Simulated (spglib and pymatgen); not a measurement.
Cs2RbCeCl6: one structure

Space group Fm-3m (No. 225); a = 11.792 Å, b = 11.792 Å, c = 11.792 Å, α = 90.00°, β = 90.00°, γ = 90.00°

```tsv
atom	site	symmetry	x	y	z
Cs	8c	-43m	0.2500	0.2500	0.2500
Rb	4b	m-3m	0.5000	0.5000	0.5000
Ce	4a	m-3m	0.0000	0.0000	0.0000
Cl	24e	4m.m	0.0000	0.0000	0.2332
```

**Question.** Treat the ions as point charges Cs +1, Rb +1, Ce +3, Cl -1: what are the Madelung potentials and the lattice sum per formula unit?

**Answer.** Ewald energy -67.91 eV per Cs2RbCeCl6 (-6553 kJ/mol). Potentials: Cs (8c) -6.56 V, Rb (4b) -9.45 V, Ce (4a) -21.06 V, Cl (24e) 8.34 V (zero of potential: the cell average). This is the point-charge term alone, without repulsion, polarisation or covalency.

The structure is the DFT-relaxed one (GGA, GGA+U or r2SCAN) of Materials Project entry mp-1112520. Worked out with spglib and pymatgen to 0.01 Å.
